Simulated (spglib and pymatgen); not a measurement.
W(OF)₂ in Cmcm

Space group Cmcm (No. 63); a = 5.462 Å, b = 5.485 Å, c = 8.578 Å, α = β = γ = 90.00°

| atom | site | symmetry | x | y | z |
|---|---|---|---|---|---|
| W | 4c | m2m | 0.0000 | 0.3167 | 0.2500 |
| O | 8g | ..m | 0.2519 | 0.0232 | 0.2500 |
| F | 8f | m.. | 0.0000 | 0.2486 | 0.0364 |

In the conventional cell, repeated periodically, the O atom at (0.2519, 0.0232, 0.2500) of the first cell is removed; no atom relaxes.

Q: Give the symmetry of the changed crystal and its independent sites.

A: Monoclinic, point group m (order 2, from 8), Pearson symbol mP19. (No energy is implied.) Sites in one of the equivalent settings:

Space group Pm (No. 6); a = 5.4621 Å, b = 8.5782 Å, c = 5.4851 Å, α = β = γ = 90.00°

| atom | site | symmetry | x | y | z |
|---|---|---|---|---|---|
| W | 1b | m | 0.5000 | 0.5000 | 0.8167 |
| W | 1a | m | 0.5000 | 0.0000 | 0.1833 |
| O | 1a | m | 0.7481 | 0.0000 | 0.9768 |
| O | 1b | m | 0.7481 | 0.5000 | 0.0232 |
| O | 1a | m | 0.2519 | 0.0000 | 0.9768 |
| F | 2c | 1 | 0.5000 | 0.2864 | 0.7486 |
| F | 2c | 1 | 0.5000 | 0.2136 | 0.2514 |
| W | 1b | m | 0.0000 | 0.5000 | 0.3167 |
| W | 1a | m | 0.0000 | 0.0000 | 0.6833 |
| O | 1a | m | 0.2481 | 0.0000 | 0.4768 |
| O | 1b | m | 0.7519 | 0.5000 | 0.5232 |
| O | 1b | m | 0.2481 | 0.5000 | 0.5232 |
| O | 1a | m | 0.7519 | 0.0000 | 0.4768 |
| F | 2c | 1 | 0.0000 | 0.2864 | 0.2486 |
| F | 2c | 1 | 0.0000 | 0.2136 | 0.7514 |

Coordinates from mp-759856 of the Materials Project (computed, not measured). (spglib and pymatgen; tolerance 0.01 Å.)
